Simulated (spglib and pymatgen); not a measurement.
LuGeRu in Pnma

Space group Pnma (No. 62); a = 6.886 Å, b = 4.328 Å, c = 7.158 Å, α = β = γ = 90.00°

```tsv
atom	site	symmetry	x	y	z
Lu	4c	.m.	0.0108	0.7500	0.1927
Ge	4c	.m.	0.2941	0.2500	0.1083
Ru	4c	.m.	0.1564	0.2500	0.4390
```

The cell is strained by -3 % along [111]; perpendicular directions and fractional coordinates are kept.

Question: What space group results, and how do the sites split?

Answer: Triclinic, point group -1 (order 2, from 8), Pearson symbol aP12. Geometry alone; nothing is said of energy. Sites in one of the equivalent settings:

Space group P-1 (No. 2); a = 4.307 Å, b = 6.803 Å, c = 7.065 Å, α = 91.46°, β = 90.91°, γ = 90.87°

```json
[
 {"atom": "Lu", "site": "2i", "symmetry": "1", "x": "0.7500", "y": "0.0108", "z": "0.1927"},
 {"atom": "Lu", "site": "2i", "symmetry": "1", "x": "0.2500", "y": "0.4892", "z": "0.6927"},
 {"atom": "Ge", "site": "2i", "symmetry": "1", "x": "0.2500", "y": "0.2941", "z": "0.1083"},
 {"atom": "Ge", "site": "2i", "symmetry": "1", "x": "0.2500", "y": "0.7941", "z": "0.3917"},
 {"atom": "Ru", "site": "2i", "symmetry": "1", "x": "0.2500", "y": "0.1564", "z": "0.4390"},
 {"atom": "Ru", "site": "2i", "symmetry": "1", "x": "0.2500", "y": "0.6564", "z": "0.0610"}
]
```

Structure: Materials Project mp-22051, relaxed with DFT. (spglib and pymatgen; tolerance 0.01 Å.)
